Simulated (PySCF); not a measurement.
Gas-phase reaction: 5 CH₂CHF → 4 CH₂F + C₄H₆ (butadiene) + C₂HF

Method: PySCF energies plus ideal-gas RRHO corrections (1 bar). † marks an energy on the PBE0/def2-TZVP geometry and frequencies; other levels use their own. MP2 and CCSD(T) freeze the core. 6-31G* has spherical d functions here. Open shells (unrestricted): CH₂F (multiplicity 2); the rest are closed-shell singlets. CH₂F: computed as isolated molecules; such fragments, hydroxides, amides, oligomers or adducts are transient or little studied in the gas. MP2 isn't extrapolated to the basis-set limit; its ΔH°(298 K) is 784.2 kJ in def2-SVP and 803.5 kJ in def2-TZVPP. CCSD(T) isn't extrapolated to the basis-set limit; its ΔH°(298 K) is 782.2 kJ in def2-SVP and 793.7 kJ in def2-TZVPP. The harmonic model lacks anharmonicity and excited electronic states, which grow with temperature; levels with a mode under 35 cm⁻¹ are left out. Internal rotation in C₄H₆ (butadiene) is treated as a harmonic vibration of one conformer, which makes the entropy rough.

```json
[
 {"level": "CCSD(T)/def2-SVP†", "ΔE electronic, kJ": "813", "ΔH°(298 K), kJ": "782", "ΔS°(298 K), J/K": "189", "ΔG°(1600 K), kJ": "457"},
 {"level": "HF/6-31G*", "ΔE electronic, kJ": "628", "ΔH°(298 K), kJ": "595", "ΔS°(298 K), J/K": "182", "ΔG°(1600 K), kJ": "283"},
 {"level": "HF/def2-TZVP†", "ΔE electronic, kJ": "612", "ΔH°(298 K), kJ": "581", "ΔS°(298 K), J/K": "189", "ΔG°(1600 K), kJ": "256"},
 {"level": "MP2/def2-SVP†", "ΔE electronic, kJ": "815", "ΔH°(298 K), kJ": "784", "ΔS°(298 K), J/K": "189", "ΔG°(1600 K), kJ": "460"},
 {"level": "MP2/def2-TZVPP†", "ΔE electronic, kJ": "835", "ΔH°(298 K), kJ": "804", "ΔS°(298 K), J/K": "189", "ΔG°(1600 K), kJ": "479"},
 {"level": "PBE/def2-SVP", "ΔE electronic, kJ": "835", "ΔH°(298 K), kJ": "807", "ΔS°(298 K), J/K": "189", "ΔG°(1600 K), kJ": "485"},
 {"level": "r2SCAN/def2-TZVP†", "ΔE electronic, kJ": "780", "ΔH°(298 K), kJ": "749", "ΔS°(298 K), J/K": "189", "ΔG°(1600 K), kJ": "424"}
]
```
ΔH° is lowest at HF/def2-TZVP† and highest at PBE/def2-SVP. No reference value is set beside these.
